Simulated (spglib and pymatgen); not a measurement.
Space group P4/ncc, origin choice 1 (No. 130); a = b = 10.769 Å, c = 6.332 Å, α = β = γ = 90.00°

```tsv
atom	site	symmetry	x	y	z
Ho	16g	1	0.4117	0.2081	0.1161
Ho	4b	-4..	0.0000	0.0000	0.0000
Ir	8f	..2	0.1535	0.1535	0.2500
Ir	4c	4..	0.0000	0.5000	0.1306
```

Problem. Do the factor-group analysis of the Γ-point phonons.

Solution. Point group 4/mmm, 32 atoms in the primitive cell, 96 modes. Γ = 5A1g + 6A2g + 6B1g + 5B2g + 13Eg + 6A1u + 7A2u + 5B1u + 4B2u + 13Eu. Acoustic: A2u + Eu. IR active: 6A2u + 12Eu. Raman active: 5A1g + 6B1g + 5B2g + 13Eg. Silent: 6A2g + 6A1u + 5B1u + 4B2u. (Labels as in phonopy's character tables, standard setting.)

Problem. State what symmetry allows for the dielectric, piezoelectric and elastic tensors.

Solution. 
- Point group = 4/mmm
- Centre of inversion = yes
- Chiral (Sohncke) group = no
- Spontaneous polarisation = forbidden
- Dielectric tensor = 2 independent; non-zero ε11, ε22, ε33
- Piezoelectric tensor = all zero
- Elastic tensor = 6 independent; non-zero C11, C12, C13, C22, C23, C33, C44, C55, C66

(Cartesian frame: a along x, b in the xy plane; Voigt indices.)

Coordinates from mp-1197997 of the Materials Project (computed, not measured). (spglib and pymatgen; tolerance 0.01 Å.)
